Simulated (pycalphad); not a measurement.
CALPHAD calculation (pycalphad, COST 507 light-alloy database (1999)), 1 atm. The database dates from 1999; later assessments differ in places, in temperatures and in the compounds included. Kinetics are ignored, which matters at the lower temperatures.

Molar enthalpy of Cu-56.41Y (wt.%) in equilibrium (SER reference):

```csv
T (°C),H (kJ/mol),phases
1727,45.06,LIQUID
1627,41.35,LIQUID
1527,37.65,LIQUID
1427,33.95,LIQUID
1327,30.26,LIQUID
1227,26.59,LIQUID
1127,22.94,LIQUID
1027,19.33,LIQUID
977,17.55,LIQUID
927,8.43,CUY + LIQUID
827,0.33,CUY + CU2Y_R
777,-1.19,CUY + CU2Y_R
727,-2.70,CUY + CU2Y_R
627,-5.67,CUY + CU2Y_R
527,-8.58,CUY + CU2Y_R
427,-11.43,CUY + CU2Y_R
327,-14.22,CUY + CU2Y_R
227,-16.95,CUY + CU2Y_R
```

Cooling from 977 °C to 827 °C, across the freezing range, releases 17.2 kJ/mol, or 227 J/g. The slope is 35 J/(mol K) in the liquid and 30 J/(mol K) just below the solidus, where it includes any heat of precipitation. Liquidus 944 °C, solidus 840 °C. Changes were sought between steps of 50 K, so a narrower field can be missed.

Database names, with the compositions (at.%) that they take in these runs: CUY: Cu 50 Y 50; CU2Y_R: Cu 67 Y 33.
